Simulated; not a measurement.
Worked example: self-consistent single point of MoSi2 (I4/mmm, 3 atoms in the cell) in the unnamed code.

Method of the run: PBEsol with spin-orbit coupling, PAW files made with PBE (plane waves; the unnamed code).

```yaml
crystal:
  lattice:
    - [-1.59810, 1.59810, 3.90812]
    - [1.59810, -1.59810, 3.90812]
    - [1.59810, 1.59810, -3.90812]
  atoms:
    - { symbol: Si, position: [0.66500, 0.66500, 0.00000] }
    - { symbol: Si, position: [0.33500, 0.33500, 0.00000] }
    - { symbol: Mo, position: [0.00000, 0.00000, 0.00000] }
```

Reference input (self-consistent single point, DFT, PBEsol, plane waves, PAW files made with PBE): basis.ecutwfc = 420 eV; kpoints.mp_grid.grid = 17 17 17; hamiltonian.xc = pbesol; hamiltonian.pseudopotentials = {kind: paw} (an earlier, softer set of the program's PAW files); scf.occupations.method = cold; scf.occupations.width = 0.136 eV. This run's input differs from it in these lines:

Input for the unnamed code:
```diff
@@ -16,3 +16,6 @@
   xc: pbesol
-  pseudopotentials: { paw: { folder: ./paw }, kind: paw }
+  pseudopotentials: { paw: { folder: ./paw }, kind: paw_fr }
+magnetization:
+  noncollinear: true
+  spin_orbit: true
 scf:
```

Output, abridged:

```
SCF iter   1: F=—  HF=-6144.726502 eV  |F-HF|=—  |Δ(HF+E_count)|=         —  Δρ=9.35e-2  dr2=5.21e0  dr2_m=0.00e0 (ungated)  ethr=3.10e-3  |M|=0.00e0 ∫|m|=0.00e0 μB  |m|>n=0.0e0 m-floor=0.0e0 τ_xc=0.0e0  β_m=0.30  ⟨swp⟩=6.3  Hψ=32577  notcnv=0
all-band conjugate gradients solve this SCF's bands
preconditioner: auto → Kerker (q_TF=auto, 2.470 Å⁻¹)
spin=Noncollinear: Kerker preconditioning applied to the charge; magnetization (m_x, m_y, m_z) channels mix plain (no charge-response kernel on spin).
   [... lines left out ...]
SCF iter   6: F=—  HF=-6143.447453 eV  |F-HF|=—  |Δ(HF+E_count)|=   6.28e-5  S|Δr|=    0.00e0  Δρ=8.15e-5  dr2=3.09e-6  dr2_m=0.00e0 (ungated)  ethr=4.23e-7  |M|=0.00e0 ∫|m|=0.00e0 μB  |m|>n=0.0e0 m-floor=0.0e0 τ_xc=0.0e0  β_m=0.97  ⟨swp⟩=2.4  [...]
SCF iter   7: F=-6143.447453 eV  HF=-6143.447453 eV  |F-HF|=1.50e-8  |Δ(HF+E_count)|=   6.39e-7  S|Δr|=    0.00e0  Δρ=7.04e-6  dr2=2.49e-8  dr2_m=0.00e0 (ungated)  ethr=4.55e-10  |M|=0.00e0 ∫|m|=0.00e0 μB  |m|>n=0.0e0 m-floor=0.0e0 τ_xc=0.0e0  [...]
SCF 1 converged in 7 iterations: F = -6143.447453 eV  dr2 = 2.49e-8
Stability not checked (fill_not_monotonic)
Magnetization: |M| = 0.0000 μB,  M = (+0.0000, +0.0000, +0.0000) μB
Absolute magnetization: 0.0000 μB (∫|m|)
  site 0: m = (+0.0000, +0.0000, +0.0000) μB, |m| = 0.0000 μB  (R = 1.06 Å)
  site 1: m = (+0.0000, +0.0000, +0.0000) μB, |m| = 0.0000 μB  (R = 1.06 Å)
  site 2: m = (+0.0000, +0.0000, +0.0000) μB, |m| = 0.0000 μB  (R = 1.07 Å)
Free energy (F): -6143.447453 eV
Internal energy: -6143.447154 eV  (E = F + TS)
E sigma→0 (E₀):  -6143.447353 eV
Entropy (-TS):   -0.000298 eV (-0.099 meV/atom)
Fermi energy:    16.006060 eV
   [... lines left out ...]
  atom   3  Mo    -0.00000000     0.00000000     0.00000000
--- Stress (GPa, compression-positive) ---
       -0.917694      -0.000000       0.000000
       -0.000000      -0.917694      -0.000000
        0.000000       0.000000      -0.035085
  P = ⅓ Tr σ = -0.6235 GPa (-6.235 kbar)
  The stress holds the Pulay correction. Without it, at fixed plane waves, as pw.x and ABINIT print it: P = -0.6405 GPa
```

The run converged in 7 iterations. Against the reference run the pressure moves little (-0.63 to -0.62 GPa) and the largest force moves little (0.014 to 0.012 eV/Å).

The starting cell has typed, rounded lattice constants, without a prior relaxation at this level. Its lattice was rescaled by a random factor within 2.5 % of one. The unnamed code's pressure includes its estimate of the finite-basis (Pulay) stress.

Cost on one core of a shared machine: roughly 50 s.
